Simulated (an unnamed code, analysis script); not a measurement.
# BaMn2As2: energy against the total moment

Aim: the energy of BaMn2As2 as its total moment is fixed at a series of values, and its answer to a field.

Calculated with the unnamed code; PBE, PAW set soft_2.

Report form: the programs' logs are mostly left out.

In doubt: warnings of the run leave room for a lower electronic state (steps 2, 10), so energies may not be the lowest and differences between runs may mislead.

### Step 1. Set-up

Symmetry: I4/mmm, No. 139, tetragonal system. Conventional cell: a = 4.264 Å, b = 4.264 Å, c = 13.381 Å, α = 90.00°, β = 90.00°, γ = 90.00°. Nearest to Ba lie 8 As at 3.54 Å. Mn has 4 As at 2.61 Å nearest. As has 4 Mn at 2.61 Å and 4 Ba at 3.54 Å nearest. Farther neighbours are not listed.

The cell comes from the Materials Project, a database of computed structures, and the real compound, where it exists, may take another one.

The cell of this run holds 5 atoms, 2 of them with a starting moment; values «a cell» refer to the cell of the run in question.

### Step 2. The collinear state

First a free collinear run, to see which state the typed moments lead to.

Input file input.yaml:

```yaml
crystal:
  lattice:
    - [-2.1318397545, 2.1318397545, 6.6904855244]
    - [2.1318397545, -2.1318397545, 6.6904855244]
    - [2.1318397545, 2.1318397545, -6.6904855244]
  atoms:
    - { symbol: Ba, position: [0.0, 0.0, 0.0] }
    - { symbol: Mn, position: [0.75, 0.25, 0.5], spin: 3.5 }
    - { symbol: Mn, position: [0.25, 0.75, 0.5], spin: 3.5 }
    - { symbol: As, position: [0.63807672, 0.63807672, 0.0] }
    - { symbol: As, position: [0.36192328, 0.36192328, 0.0] }
magnetization:
  spin_polarized: true
kpoints:
  mp_grid: { grid: [12, 12, 12] }
hamiltonian:
  xc: pbe
scf:
  occupations: { method: fermi_dirac, width: 0.05 }
  max_iter: 120
  convergence: { dr2_threshold: 1.0e-08 }
output:
  write_density: true
  write_potential: true
  elf: true
  volumetric_format: npy
```

Launch:

```sh
$ dft run input.yaml --threads 1 --pin off --max-ram 2560MiB --backend cpu --events-out ev --progress --plain --runs-dir out
```

Elapsed: 3.9 min, on 1 thread of Arm Neoverse V1, shared host; peak memory 1.3 GiB.

Spin moment in the atom's sphere by atom:

```tsv
atom	spin moment in the atom's sphere (μB)
Ba1	0.05
Mn2	3.62
Mn3	3.62
As4	-0.06
As5	-0.06
```

Tables count atoms from 1; parts of the log count from 0.

The run ends ferromagnetic, with a net moment of 7.82 μB a cell. Only this order was typed.

Spin density in the ac plane of the conventional cell at fractional y = 0.000, with atoms of Ba and Mn and As within 0.2 Å of it.

Ten even steps from '_' (0.0 e/Å³) to '@' (5.2 e/Å³), each cell a mean:
```
____________________________
____________________________
____________________________
____________________________
____________....____________
__________::##@@==..________
__________..++**--__________
____________________________
____________________________
____________________________
____________________________
____________________________
____________________________
____________________________
____________________________
____________________________
____________....____________
__________::##@@==..________
__________..++**--__________
____________________________
____________________________
____________________________
____________________________
____________________________
```
Columns run along a (4.3 Å), rows up along c (13.4 Å), edges of the conventional cell, whose origin can differ from the input's. Atoms in or near the plane, at fractional coordinates: Ba at (0.00, 0.00), Mn at (0.50, 0.75), Mn at (0.50, 0.25), As at (0.00, 0.64), As at (0.00, 0.36).

Valence density in the ac plane of the conventional cell at fractional y = 0.000, with atoms of Ba and Mn and As within 0.2 Å of it. It is the smooth field of the valence electrons, not physical close to the nuclei.

Values in e/Å³, 24 rows by 14 columns, each cell a mean:
```
 1  1  1  1  0  0  0  0  0  0  0  1  1  1
 1  1  0  0  0  0  0  0  0  0  0  0  1  1
 0  0  0  0  0  0  0  0  0  0  0  0  0  0
 0  0  0  0  0  0  0  0  0  0  0  0  0  0
 0  0  0  0  0  1  2  2  1  0  0  0  0  0
 0  0  0  0  1  5 15 20 10  2  0  0  0  0
 0  0  0  0  1  3 10 13  7  2  0  0  0  0
 5  3  1  0  0  0  1  1  1  0  0  1  1  4
26 11  2  1  0  0  0  0  0  0  0  1  5 19
 6  3  1  0  0  0  0  0  0  0  0  1  2  5
 0  0  0  0  0  0  0  0  0  0  0  0  0  0
 0  0  0  0  0  0  0  0  0  0  0  0  0  0
 0  0  0  0  0  0  0  0  0  0  0  0  0  0
 1  1  0  0  0  0  0  0  0  0  0  0  0  1
13  6  1  0  0  0  0  0  0  0  0  1  3 10
22  9  2  1  0  0  0  0  0  0  0  1  4 16
 2  1  1  0  0  1  2  2  1  0  0  0  1  2
 0  0  0  0  1  5 15 20 10  2  0  0  0  0
 0  0  0  0  1  3 10 13  7  2  0  0  0  0
 0  0  0  0  0  0  1  1  0  0  0  0  0  0
 0  0  0  0  0  0  0  0  0  0  0  0  0  0
 0  0  0  0  0  0  0  0  0  0  0  0  0  0
 1  1  1  0  0  0  0  0  0  0  0  1  1  1
 1  1  1  1  0  0  0  0  0  0  0  1  1  1
```
Columns run along a (4.3 Å), rows up along c (13.4 Å), edges of the conventional cell, whose origin can differ from the input's. Atoms in or near the plane, at fractional coordinates: Ba at (0.00, 0.00), Mn at (0.50, 0.75), Mn at (0.50, 0.25), As at (0.00, 0.64), As at (0.00, 0.36).

ELF in the ac plane of the conventional cell at fractional y = 0.000, with atoms of Ba and Mn and As within 0.2 Å of it. It is the smooth field of the valence electrons, not physical close to the nuclei.

Ten even steps from '0' (0.03) to '9' (0.85), each cell a mean:
```
36994000027984
99741000002689
32100111100012
00011111111100
11111234311111
33212589731233
66532478632466
45664222225764
23677421357752
56787421257875
77764100135777
33221000001233
54431000012344
78875210136787
35787421367764
23676311257752
56653234324665
55422589731355
32212478631123
11111122211111
00011111111000
54210011100135
89962000004799
14995100027972
```
Columns run along a (4.3 Å), rows up along c (13.4 Å), edges of the conventional cell, whose origin can differ from the input's. Atoms in or near the plane, at fractional coordinates: Ba at (0.00, 0.00), Mn at (0.50, 0.75), Mn at (0.50, 0.25), As at (0.00, 0.64), As at (0.00, 0.36).

### Step 3. Denser mesh

Levels at the Fermi energy are partly filled, so moments and energy differences can hang on the k-mesh, and the state is solved again on a denser one.

input.yaml, the sections that differ from step 2:

```yaml
crystal:
  lattice:
    - [-2.1318397545, 2.1318397545, 6.6904855244]
    - [2.1318397545, -2.1318397545, 6.6904855244]
    - [2.1318397545, 2.1318397545, -6.6904855244]
  atoms:
    - { symbol: Ba, position: [0.0, 0.0, 0.0] }
    - { symbol: Mn, position: [0.75, 0.25, 0.5], spin: 3.62 }
    - { symbol: Mn, position: [0.25, 0.75, 0.5], spin: 3.62 }
    - { symbol: As, position: [0.63807672, 0.63807672, 0.0] }
    - { symbol: As, position: [0.36192328, 0.36192328, 0.0] }
kpoints:
  mp_grid: { grid: [13, 13, 13] }
basis:
  ecutwfc: 420.0
checkpoint:
  read: start
  write: ck
  compress: false
  write_wavefunctions: false
  write_every: 100000
# magnetization, hamiltonian, scf: as in step 2
# output: removed
```

Launch:

```sh
$ dft run input.yaml --threads 2 --pin off --max-ram 5120MiB --backend cpu --events-out ev --progress --plain --runs-dir out
```

Elapsed: 66 s, on 2 threads; peak memory 1.5 GiB; 2.1 min of CPU time.

Spin moment in the atom's sphere by atom:

```tsv
atom	spin moment in the atom's sphere (μB)
Ba1	0.05
Mn2	3.62
Mn3	3.62
As4	-0.06
As5	-0.06
```

The run ends ferromagnetic, with a net moment of 7.83 μB a cell, against 7.82 μB on the first mesh.

### Step 4. The non-magnetic reference

The state without spin is the zero of E(M).

input.yaml, the sections that differ from step 3:

```yaml
crystal:
  lattice:
    - [-2.1318397545, 2.1318397545, 6.6904855244]
    - [2.1318397545, -2.1318397545, 6.6904855244]
    - [2.1318397545, 2.1318397545, -6.6904855244]
  atoms:
    - { symbol: Ba, position: [0.0, 0.0, 0.0] }
    - { symbol: Mn, position: [0.75, 0.25, 0.5] }
    - { symbol: Mn, position: [0.25, 0.75, 0.5] }
    - { symbol: As, position: [0.63807672, 0.63807672, 0.0] }
    - { symbol: As, position: [0.36192328, 0.36192328, 0.0] }
kpoints:
  mp_grid: { grid: [12, 12, 12] }
# hamiltonian, scf, basis: as in step 3
# magnetization: removed
# checkpoint: removed
```

Launch:

```sh
$ dft run input.yaml --threads 1 --pin off --max-ram 2560MiB --backend cpu --events-out ev --progress --plain --runs-dir out
```

The job ended after 48 s (1 thread; peak memory 0.74 GiB).

### Step 5. Without spin, levels printed

input.yaml: that of step 4 with these lines changed.

```diff
@@ -21 +21,3 @@
   ecutwfc: 420.0
+output:
+  eigenvalues: true
```

The job ended after 60 s (1 thread; peak memory 0.76 GiB).

### Step 6. Total moment fixed at 1.111 μB

Two Fermi levels, one a spin, hold the total moment exactly, which reaches states that a free run would leave.

input.yaml, the sections that differ from step 5:

```yaml
crystal:
  lattice:
    - [-2.1318397545, 2.1318397545, 6.6904855244]
    - [2.1318397545, -2.1318397545, 6.6904855244]
    - [2.1318397545, 2.1318397545, -6.6904855244]
  atoms:
    - { symbol: Ba, position: [0.0, 0.0, 0.0] }
    - { symbol: Mn, position: [0.75, 0.25, 0.5], spin: 0.5555 }
    - { symbol: Mn, position: [0.25, 0.75, 0.5], spin: 0.5555 }
    - { symbol: As, position: [0.63807672, 0.63807672, 0.0] }
    - { symbol: As, position: [0.36192328, 0.36192328, 0.0] }
magnetization:
  spin_polarized: true
  initial_magnetization: 1.111
  spin_locking: { lock_magnetization: hard }
# kpoints, hamiltonian, scf, basis: as in step 5
# output: removed
```

The job ended after 8.6 min (1 thread; peak memory 1.9 GiB).

The energy is -191 meV from the state without spin, and the largest site carries 0.721 μB.

### Step 7. Total moment fixed at 2.222 μB

input.yaml, the sections that differ from step 6:

```yaml
crystal:
  lattice:
    - [-2.1318397545, 2.1318397545, 6.6904855244]
    - [2.1318397545, -2.1318397545, 6.6904855244]
    - [2.1318397545, 2.1318397545, -6.6904855244]
  atoms:
    - { symbol: Ba, position: [0.0, 0.0, 0.0] }
    - { symbol: Mn, position: [0.75, 0.25, 0.5], spin: 1.111 }
    - { symbol: Mn, position: [0.25, 0.75, 0.5], spin: 1.111 }
    - { symbol: As, position: [0.63807672, 0.63807672, 0.0] }
    - { symbol: As, position: [0.36192328, 0.36192328, 0.0] }
magnetization:
  spin_polarized: true
  initial_magnetization: 2.222
  spin_locking: { lock_magnetization: hard }
# kpoints, hamiltonian, scf, basis: as in step 6
```

The job ended after 6.6 min (1 thread; peak memory 1.4 GiB).

The energy is -565 meV from the state without spin, and the largest site carries 1.42 μB, while atom no. 4 (As) stands against the total with -0.14 μB.

### Step 8. Total moment fixed at 5.556 μB

input.yaml, the sections that differ from step 7:

```yaml
crystal:
  lattice:
    - [-2.1318397545, 2.1318397545, 6.6904855244]
    - [2.1318397545, -2.1318397545, 6.6904855244]
    - [2.1318397545, 2.1318397545, -6.6904855244]
  atoms:
    - { symbol: Ba, position: [0.0, 0.0, 0.0] }
    - { symbol: Mn, position: [0.75, 0.25, 0.5], spin: 2.778 }
    - { symbol: Mn, position: [0.25, 0.75, 0.5], spin: 2.778 }
    - { symbol: As, position: [0.63807672, 0.63807672, 0.0] }
    - { symbol: As, position: [0.36192328, 0.36192328, 0.0] }
magnetization:
  spin_polarized: true
  initial_magnetization: 5.556
  spin_locking: { lock_magnetization: hard }
# kpoints, hamiltonian, scf, basis: as in step 7
```

Elapsed: 3.5 min, on 1 thread; peak memory 1.3 GiB.

The energy is -1403 meV from the state without spin, and the largest site carries 2.90 μB, while atom no. 4 (As) stands against the total with -0.14 μB.

### Step 9. Total moment fixed at 10 μB

input.yaml, the sections that differ from step 8:

```yaml
crystal:
  lattice:
    - [-2.1318397545, 2.1318397545, 6.6904855244]
    - [2.1318397545, -2.1318397545, 6.6904855244]
    - [2.1318397545, 2.1318397545, -6.6904855244]
  atoms:
    - { symbol: Ba, position: [0.0, 0.0, 0.0] }
    - { symbol: Mn, position: [0.75, 0.25, 0.5], spin: 5.0 }
    - { symbol: Mn, position: [0.25, 0.75, 0.5], spin: 5.0 }
    - { symbol: As, position: [0.63807672, 0.63807672, 0.0] }
    - { symbol: As, position: [0.36192328, 0.36192328, 0.0] }
magnetization:
  spin_polarized: true
  initial_magnetization: 10.0
  spin_locking: { lock_magnetization: hard }
# kpoints, hamiltonian, scf, basis: as in step 8
```

The job ended after 4.9 min (1 thread; peak memory 1.3 GiB).

The energy is -1122 meV from the state without spin, and the largest site carries 4.14 μB.

5 more runs differ from these in the same keys alone and are tabled below.

### Step 10. No field, tight threshold

A field gives a second route to the same curve. A thousand tesla shift each spin by 58 meV, and the threshold is tightened so that small induced moments are resolved.

Input file input.yaml:

```yaml
crystal:
  lattice:
    - [-2.1318397545, 2.1318397545, 6.6904855244]
    - [2.1318397545, -2.1318397545, 6.6904855244]
    - [2.1318397545, 2.1318397545, -6.6904855244]
  atoms:
    - { symbol: Ba, position: [0.0, 0.0, 0.0] }
    - { symbol: Mn, position: [0.75, 0.25, 0.5], spin: 3.62 }
    - { symbol: Mn, position: [0.25, 0.75, 0.5], spin: 3.62 }
    - { symbol: As, position: [0.63807672, 0.63807672, 0.0] }
    - { symbol: As, position: [0.36192328, 0.36192328, 0.0] }
magnetization:
  spin_polarized: true
kpoints:
  mp_grid: { grid: [12, 12, 12] }
hamiltonian:
  xc: pbe
scf:
  occupations: { method: fermi_dirac, width: 0.05 }
  max_iter: 120
  convergence: { dr2_threshold: 1.0e-10 }
basis:
  ecutwfc: 420.0
```

Elapsed: 3.7 min, on 1 thread; peak memory 1.3 GiB.

The net moment is 7.82 μB a cell.

### Step 11. Field of 1500 T

input.yaml: that of step 10 with these lines changed.

```diff
@@ -13,2 +13,3 @@
   spin_polarized: true
+  magnetic_field: 1500.0
 kpoints:
```

Wall time 3.7 min (1 thread); peak memory 1.3 GiB.

The net moment is 8.26 μB a cell.

2 more runs differ from these in the same keys alone and are tabled below.

### Step 12. The curves

Table of energy less the state without spin by total moment:

```tsv
total moment (μB/cell)	energy less the state without spin (meV/cell)
0.00	0
1.11	-191
2.22	-565
3.33	-942
4.44	-1185
5.56	-1403
6.67	-1611
7.78	-1710
8.89	-1597
10.00	-1122
```

The field that holds a moment is half the difference of the two Fermi levels over μB.

The field that holds the moment by total moment:

```tsv
total moment (μB/cell)	field that holds the moment (T)
1.11	-4151
2.22	-6511
3.33	-4808
4.44	-3051
5.56	-3603
6.67	-2618
7.78	-140
8.89	3823
10.00	15718
```

Site moments:

```tsv
total (μB)	Ba no. 1 (μB)	Mn no. 2 (μB)	Mn no. 3 (μB)	As no. 4 (μB)	As no. 5 (μB)
1.111	-0.0356	0.721	0.721	-0.0777	-0.0777
2.222	-0.0726	1.416	1.416	-0.1402	-0.1402
3.333	-0.0727	1.946	1.946	-0.1515	-0.1515
4.444	-0.0421	2.392	2.392	-0.1431	-0.1431
5.556	-0.0315	2.898	2.898	-0.1442	-0.1442
6.667	0.0043	3.292	3.292	-0.117	-0.117
7.778	0.0518	3.611	3.611	-0.067	-0.067
8.889	0.0975	3.884	3.884	0.0063	0.0063
10	0.1344	4.136	4.136	0.1115	0.1115
```

Table of total moment by field:

```tsv
field (T)	total moment (μB/cell)
0	7.82
300	7.91
600	8.00
1500	8.26
```

The curve is far from quadratic already at the first moment, so no Stoner or Landau analysis is made.

### Step 13. What came out

```
state of the free run             : ferromagnetic
net moment of the free run        : 7.83 μB
lowest of the fixed moments tried : M = 7.778 μB, -1710 meV
dM/dB between 0 and 300 T         : 0.308 μB a cell per 1000 T
```

In words: At this level the system is magnetic: the free run keeps 3.62 μB on the largest site. No other order was typed. Among the fixed moments, E(M) falls 1710 meV below the state without spin and is lowest near 7.778 μB on this grid. The field acts on spins alone. The 13 fixed-moment and field runs took 58 min of wall time, added up. Energies are free energies at a smearing of 0.05 eV, and with partly filled levels differences shift, at times strongly, as the smearing goes to zero.

[Logs and program files are shortened in this print: banners, set-up blocks, solver, clock and traceback lines can be left out without a mark of their own.]

[Logs are printed without paths, hosts, clocks, repeated set-up lines and the standing remarks that a program may print on its own settings, such as how far it seeks lower states.]

[Hosts, paths, dates, database ids (printed as entryN), source tags and the programs' standing remarks are cut or masked in the printed files.]
